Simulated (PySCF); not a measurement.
Gas-phase reaction: 3 ICl + AlCl = AlI3 + 4 Cl

Energies from PySCF (xtb for GFN2), thermal terms from the rigid-rotor harmonic-oscillator model, ideal gas at 1 bar. † marks an energy on the PBE0/def2-TZVP geometry and frequencies; other levels use their own. MP2 and CCSD(T) freeze the core. Open shells (unrestricted): Cl (multiplicity 2); the rest are closed-shell singlets. GFN2 has no spin-polarisation term. Spin-orbit splitting is ignored; it lowers the true energy and changes the entropy of Cl. I: scalar-relativistic def2 core potential, no spin-orbit coupling. MP2 isn't extrapolated to the basis-set limit. CCSD(T) isn't extrapolated to the basis-set limit.

```csv
level,"ΔH°(298 K), kJ"
CCSD(T)/def2-TZVPP†,(withheld)
GFN2-xTB,(withheld)
MP2/def2-SVP†,104
PBE0/def2-QZVP†,287
PBE0/def2-TZVP,276
r2SCAN/def2-TZVP†,(withheld)
LDA/def2-TZVP†,459
ωB97M-V/def2-TZVP†,(withheld)
ωB97X-V/def2-TZVP†,267
```

### Question
Fill in the missing entries.

### Answer

- CCSD(T)/def2-TZVPP†, ΔH°(298 K), kJ: 217
- GFN2-xTB, ΔH°(298 K), kJ: 287
- r2SCAN/def2-TZVP†, ΔH°(298 K), kJ: 259
- ωB97M-V/def2-TZVP†, ΔH°(298 K), kJ: 300
